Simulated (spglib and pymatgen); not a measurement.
Space group P2₁/c (No. 14); a = 7.9434 Å, b = 13.0919 Å, c = 8.0360 Å, α = γ = 90.00°, β = 103.43°

```csv
atom,site,symmetry,x,y,z
Tl,4e,1,0.3207,0.2304,0.4580
Tl,4e,1,0.8479,0.3057,0.0819
Tl,4e,1,0.1048,0.5501,0.2846
Tl,4e,1,0.5480,0.4980,0.2794
S,4e,1,0.0711,0.3513,0.4307
S,4e,1,0.5291,0.2438,0.2556
S,4e,1,0.2358,0.0414,0.4634
```

### Question
Compute the powder pattern for neutron radiation (λ = 1.5401 Å).

### Answer
Simulated powder pattern, neutron, λ = 1.5401 Å (kinematic, ideal powder, no thermal factors, coherent scattering alone; the 30 strongest lines at most, above 1 %, up to 2θ = 90°):

```csv
2θ (°),I/Imax (%),hkl
23.99,56,(210)
26.53,100,(022)
26.77,27,(220)
27.22,57,(040)+(131)
27.84,38,(102)
28.43,91,(-2 0 2)
28.68,29,(112)
28.84,70,(211)
29.56,25,(041)
29.61,34,(140)
30.78,53,(-1 4 1)
31.01,33,(-2 3 1)
35.08,20,(013)
35.21,33,(-2 3 2)
36.04,25,(-2 4 1)
37.69,21,(-3 1 2)
39.77,29,(-2 4 2)
41.91,23,(232)
44.66,33,(152)
45.09,24,(-1 0 4)
45.92,24,(242)
46.56,26,(-3 4 2)
47.53,21,(410)
47.89,20,(-4 1 2)
49.59,20,(350)
57.50,30,(180)
63.96,22,(173)
71.62,20,(363)
75.10,21,(620)
77.65,20,(391)
```

The structure is the DFT-relaxed one (GGA, GGA+U or r2SCAN) of Materials Project entry mp-2753. Analysis: spglib and pymatgen, 0.01 Å.
